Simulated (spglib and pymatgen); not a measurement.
GaAsPd5: one structure

Space group P4/mmm (No. 123); a = b = 3.9602 Å, c = 6.8950 Å, α = β = γ = 90.00°

```csv
atom,site,symmetry,x,y,z
Ga,1c,4/mmm,0.5000,0.5000,0.0000
As,1b,4/mmm,0.0000,0.0000,0.5000
Pd,4i,2mm.,0.0000,0.5000,0.2787
Pd,1a,4/mmm,0.0000,0.0000,0.0000
```

Question: List the strongest reflections for Cu Kα radiation (λ = 1.54184 Å).

Answer: Simulated powder pattern, Cu Kα, λ = 1.54184 Å (kinematic, ideal powder, no thermal factors, no anomalous dispersion; the 30 strongest lines at most, above 1 %, up to 2θ = 90°):

```csv
2θ (°),I/Imax (%),hkl
22.45,7.5,(100)
25.84,4.7,(002)
25.95,1.3,(101)
31.96,7.5,(110)
34.49,4.9,(102)
34.57,13,(111)
39.20,7.3,(003)
41.55,100,(112)
45.83,40,(200)
51.44,1.7,(113)
51.61,1.5,(210)
53.13,9.1,(004)
53.36,2.2,(202)
58.39,1.0,(104)
58.60,2.0,(212)
61.85,7.0,(203)
66.82,12,(220)
72.73,14,(204)
75.99,1.0,(310)
77.09,6.6,(115)
77.46,2.2,(311)
80.29,3.2,(223)
81.83,26,(312)
85.88,1.5,(205)
```

Structure: Materials Project mp-1025346, relaxed with DFT. Analysis: spglib and pymatgen, 0.01 Å.
